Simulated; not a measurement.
TaP, closed-shell singlet (lowest of 2S+1 = 1, 3, 5, 7, 9 at CCSD(T)/def2-TZVPP on PBE0 minima; our sources give no spin for the ground state, which may be another), most abundant isotopes (180.9480 and 30.9738 u). Constants from fifth-degree fits in 1/R to seven points on the lowest solution found; no spin–orbit coupling, no relativity up to Kr; ω_e x_e and α_e move by some per cent with the fit.

Correlated levels freeze the inner cores; with def2 sets outer-core shells near the valence are correlated too. CBS: X⁻³ extrapolation of the correlation energy, Hartree–Fock from the larger set.

Codes used: unnamed code (Gaussian basis) for Hartree–Fock, density functionals and correlated methods. Values without a source in brackets are computed. In def2 rows elements past Kr take small-core potentials, without spin–orbit coupling.

| level | r_e (Å) | ω_e (cm⁻¹) | ω_e x_e (cm⁻¹) | α_e (cm⁻¹) |
|---|---|---|---|---|
| PBE/def2-TZVPP | 2.1311 | 551.7 | 1.23 | 0.000421 |
| CCSD(T)/CBS(def2-TZVPP, def2-QZVPP) | 2.1300 | 552.9 | 1.30 | 0.000426 |

**Question.** Derive the rotational constants, the centrifugal constant, the fundamental, the zero-point energy and the force constant.

**Answer.** 
μ = 26.44674 u.
- PBE/def2-TZVPP: B_e = 16.8576/(μ r_e²) = 0.14035 cm⁻¹; B₀ = B_e − α_e/2 = 0.14014 cm⁻¹; D = 4B_e³/ω_e² = 3.63e-08 cm⁻¹; fundamental ω_e − 2ω_e x_e = 549 cm⁻¹; zero-point energy ω_e/2 − ω_e x_e/4 = 276 cm⁻¹; k = μ(2πcω_e)² = 474 N/m; the line J = 1 ← 0 at 2B₀ = 8.403 GHz
- CCSD(T)/CBS(def2-TZVPP, def2-QZVPP): B_e = 16.8576/(μ r_e²) = 0.14050 cm⁻¹; B₀ = B_e − α_e/2 = 0.14028 cm⁻¹; D = 4B_e³/ω_e² = 3.63e-08 cm⁻¹; fundamental ω_e − 2ω_e x_e = 550 cm⁻¹; zero-point energy ω_e/2 − ω_e x_e/4 = 276 cm⁻¹; k = μ(2πcω_e)² = 476 N/m; the line J = 1 ← 0 at 2B₀ = 8.411 GHz

Doubts at one or more of the structures used: a restricted determinant that unrestricted orbitals would lower (CCSD(T)/CBS(def2-TZVPP, def2-QZVPP)).

The program is a quantum-chemistry and plane-wave code.
